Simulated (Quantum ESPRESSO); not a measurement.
**Electric field gradients in BeF$_{2}$ (changed cell)**

```
BeF2
1.0
    4.66727     0.00000     0.00000
   -2.33363     4.04197     0.00000
    0.00000     0.00000     5.18280
Be F
3 6
Direct
  0.47442   0.00000   0.33333
  0.00000   0.47442   0.66667
  0.52558   0.52558   0.00000
  0.41116   0.27728   0.22227
  0.72272   0.13388   0.55560
  0.86612   0.58884   0.88894
  0.27728   0.41116   0.77773
  0.13388   0.72272   0.44440
  0.58884   0.86612   0.11106
```
The cell was made here from a computed Materials Project entry: Be1 and its equivalents moved by 0.04 Å along (1.00, 0.00, 0.00), space group kept. The parent is BeF2 in P3₁21; whether this form has been observed was not checked. Stability against distortions was not tested.

Computed: field gradients by PBE PAW (JTH datasets; density from pw.x of a modified build of Quantum ESPRESSO, gradients reconstructed from it by a script), 22.5 Ha, k-mesh 6×6×5 through Γ.

```tsv
site	site symmetry	Vzz (10²¹ V/m²)	η_Q	∣C_Q∣ (MHz)
Be (atoms 1, 2, 3)	2	under 0.2	–	under 0.25 (⁹Be)
F (atoms 4, 5, 6, 7, 8, 9)	1	10.26	0.26	–
```

Quadrupole moments taken as inputs (sizes, barn, from the tables of PySCF and pymatgen): ⁹Be 0.0529.

Convention: |Vzz| is the largest principal value, η_Q = (Vxx − Vyy)/Vzz, |C_Q| = |eQVzz/h|. Cores are frozen. Against all-electron runs on small test molecules, this scheme's |Vzz| missed by −6 to +4 % (−29 % in KF) on F.
